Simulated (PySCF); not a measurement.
Gas-phase reaction: 3 ZnCH3 + 3 CH3 → 3 ZnH2 + 2 C3H6 (cyclic)

Computed with PySCF and rigid-rotor harmonic-oscillator thermochemistry at 1 bar. † marks an energy on the PBE0/def2-TZVP geometry and frequencies; other levels use their own. CCSD(T) freezes the core. 6-31G* has spherical d functions here. Open shells (unrestricted): ZnCH3 (multiplicity 2), CH3 (multiplicity 2); the rest are closed-shell singlets. B3LYP is the form with VWN-RPA correlation. Zn: all electrons, no relativistic terms. ZnCH3, ZnH2: computed as isolated molecules; such fragments, hydroxides, amides, oligomers or adducts are transient or little studied in the gas. CCSD(T) isn't extrapolated to the basis-set limit; its ΔH°(298 K) is -515.4 kJ in def2-SVP and -497.6 kJ in def2-TZVPP. The harmonic model lacks anharmonicity and excited electronic states, which grow with temperature; levels with a mode under 35 cm⁻¹ are left out.

ΔH° and ΔS° at 298 K: B3LYP/6-31G* -421 kJ, -263 J/K; B3LYP/def2-TZVP† -452 kJ, -271 J/K; BLYP/def2-TZVP† -438 kJ, -271 J/K; CCSD(T)/def2-SVP† -515 kJ, -271 J/K.

**Question.** With the heat capacities included, give log10 K (1 bar) at 500, 1000, 1400, 1600, 2000 K from B3LYP/6-31G*, B3LYP/def2-TZVP†, BLYP/def2-TZVP†, CCSD(T)/def2-SVP†.

**Answer.** 
| T (K) | B3LYP/6-31G* | B3LYP/def2-TZVP† | BLYP/def2-TZVP† | CCSD(T)/def2-SVP† |
|---|---|---|---|---|
| 500 | 30.1 | 32.9 | 31.4 | 39.5 |
| 1000 | 8.0 | 9.1 | 8.3 | 12.4 |
| 1400 | 2.0 | 2.5 | 1.9 | 4.8 |
| 1600 | 0.1 | 0.5 | 0.0 | 2.5 |
| 2000 | -2.4 | -2.3 | -2.7 | -0.6 |
